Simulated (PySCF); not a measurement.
PySCF input file for CH₂BNO₂, SMILES O=C=NBO, KT2/pcSseg-1. The structure is a stationary point at B3LYP-D3(BJ)/def2-SVP. One conformer was computed; it need not be the lowest.

```python
import numpy as np
from pyscf import gto, scf, dft
from pyscf.prop.nmr import rks as nmr

mol = gto.M(
    atom='''
    B    -0.52732848    1.22187290    0.00000000
    H    -1.71996682    1.38140164    0.00000000
    N     0.04817401   -0.09293392   -0.00000000
    C     0.02468794   -1.29647043   -0.00000000
    O     0.07585119   -2.46451935    0.00000000
    O     0.25770712    2.31816401   -0.00000000
    H     1.20279702    2.10943651    0.00000001
    ''',
    basis='pcSseg-1',
    charge=0,
    spin=0,
    max_memory=1600,
    verbose=3,
)
mf = dft.RKS(mol, xc='kt2')
mf.grids.level = 3
mf.conv_tol = 1e-10
mf.max_cycle = 100
mf.kernel()
n = nmr.NMR(mf)
n.verbose = 2
n.max_cycle_cphf = 60
sigma = n.kernel()
print('atom   isotropic/ppm   span/ppm')
for i, s in enumerate(sigma):
    w = np.linalg.eigvalsh((s + s.T) / 2)
    print(f'{mol.atom_symbol(i):2s}{i + 1:3d} {w.mean():14.3f} {w[2] - w[0]:11.3f}')
```

Log of the run:

```
converged SCF energy = -273.644198799531
atom   isotropic/ppm   span/ppm
B   1         78.419      43.145
H   2         26.618       5.789
N   3        188.436     187.420
C   4         62.488     292.469
O   5        173.705     230.273
O   6        162.284     254.226
H   7         26.260      10.472
```

The run converged.
